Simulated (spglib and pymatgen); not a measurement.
## In2Ni6C in P4/mmm

Space group P4/mmm (No. 123); a = 3.8368 Å, b = 3.8368 Å, c = 7.5058 Å, α = 90.00°, β = 90.00°, γ = 90.00°

```json
[
 {"atom": "In", "site": "2g", "symmetry": "4mm", "x": "0.0000", "y": "0.0000", "z": "0.2612"},
 {"atom": "Ni", "site": "2h", "symmetry": "4mm", "x": "0.5000", "y": "0.5000", "z": "0.2533"},
 {"atom": "Ni", "site": "2f", "symmetry": "mmm.", "x": "0.0000", "y": "0.5000", "z": "0.0000"},
 {"atom": "Ni", "site": "2e", "symmetry": "mmm.", "x": "0.0000", "y": "0.5000", "z": "0.5000"},
 {"atom": "C", "site": "1c", "symmetry": "4/mmm", "x": "0.5000", "y": "0.5000", "z": "0.0000"}
]
```

The cell is strained by +2 % along [100]; perpendicular directions and fractional coordinates are kept.

Problem. Which space group has the crystal after this change?

Solution. Orthorhombic, point group mmm (order 8, from 16), Pearson symbol oP9. Geometry alone; nothing is said of energy. Sites in one of the equivalent settings:

Space group Pmmm (No. 47); a = 3.8368 Å, b = 3.9135 Å, c = 7.5058 Å, α = β = γ = 90.00°

```
atom  site  symmetry       x       y       z
----  ----  --------  ------  ------  ------
In      2q       mm2  0.0000  0.0000  0.2612
Ni      2t       mm2  0.5000  0.5000  0.2533
Ni      1e       mmm  0.0000  0.5000  0.0000
Ni      1b       mmm  0.5000  0.0000  0.0000
Ni      1g       mmm  0.0000  0.5000  0.5000
Ni      1d       mmm  0.5000  0.0000  0.5000
C       1f       mmm  0.5000  0.5000  0.0000
```

Structure: Materials Project mp-1224072, relaxed with DFT. Worked out with spglib and pymatgen to 0.01 Å.
